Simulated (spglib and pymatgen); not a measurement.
## Bi structure problem

```yaml
crystal:
  lattice:
    - [4.61329, 0.00000, 0.00000]
    - [0.00000, 4.57757, 0.00000]
    - [-1.51201, 0.00000, 6.64222]
  atoms:
    - { symbol: Bi, position: [0.85569, 0.25000, 0.78518] }
    - { symbol: Bi, position: [0.14431, 0.75000, 0.21482] }
    - { symbol: Bi, position: [0.67717, 0.25000, 0.31790] }
    - { symbol: Bi, position: [0.32283, 0.75000, 0.68210] }
```

Give it as an XYZ file.


```xyz
4
Lattice="4.6133 0.0000 0.0000 0.0000 4.5776 0.0000 -1.5120 0.0000 6.6422" Properties=species:S:1:pos:R:3 pbc="T T T"
Bi     2.7603     1.1444     5.2153
Bi     0.3409     3.4332     1.4269
Bi     2.6433     1.1444     2.1116
Bi     0.4580     3.4332     4.5307
```

The structure is the DFT-relaxed one (GGA, GGA+U or r2SCAN) of Materials Project entry mp-1067758. By spglib and pymatgen, symprec 0.01 Å.
